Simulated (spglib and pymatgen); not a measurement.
```cif
data_K8Li4Nb4O16
_chemical_formula_sum 'K8 Li4 Nb4 O16'
_space_group_name_H-M_alt 'P21/c'
_space_group_IT_number 14
_space_group_name_Hall '-P 2ybc'
_cell_length_a 5.92929
_cell_length_b 8.27501
_cell_length_c 12.46724
_cell_angle_alpha 90.000
_cell_angle_beta 104.768
_cell_angle_gamma 90.000
loop_
_space_group_symop_operation_xyz
  'x, y, z'
  '-x, -y, -z'
  '-x, y+1/2, -z+1/2'
  'x, -y+1/2, z+1/2'
loop_
_atom_site_label
_atom_site_type_symbol
_atom_site_symmetry_multiplicity
_atom_site_Wyckoff_symbol
_atom_site_fract_x
_atom_site_fract_y
_atom_site_fract_z
_atom_site_occupancy
K1 K 4 e 0.37090 0.00940 0.15880 1
K2 K 4 e 0.17520 0.25680 0.36200 1
Li1 Li 4 e 0.36260 0.47470 0.09010 1
Nb1 Nb 4 e 0.84930 0.27950 0.06750 1
O1 O 4 e 0.17650 0.29930 0.11780 1
O2 O 4 e 0.24310 0.69740 0.08810 1
O3 O 4 e 0.69310 0.44770 0.12140 1
O4 O 4 e 0.76570 0.07310 0.10030 1
```

Task: With the formal charges K +1, Li +1, Nb +5, O -2, give the electrostatic site potentials and the Ewald energy per formula unit.

Result: Ewald energy -233.82 eV per K2LiNbO4 (-22560 kJ/mol). Potentials: K (4e at 0.371, 0.009, 0.159) -10.99 V, K (4e at 0.175, 0.257, 0.362) -10.04 V, Li (4e) -15.25 V, Nb (4e) -47.49 V, O (4e at 0.177, 0.299, 0.118) 24.56 V, O (4e at 0.243, 0.697, 0.088) 24.23 V, O (4e at 0.693, 0.448, 0.121) 24.51 V, O (4e at 0.766, 0.073, 0.100) 23.64 V (zero of potential: the cell average). This is the point-charge term alone, without repulsion, polarisation or covalency.

Structure: Materials Project mp-759900, relaxed with DFT. By spglib and pymatgen, symprec 0.01 Å.
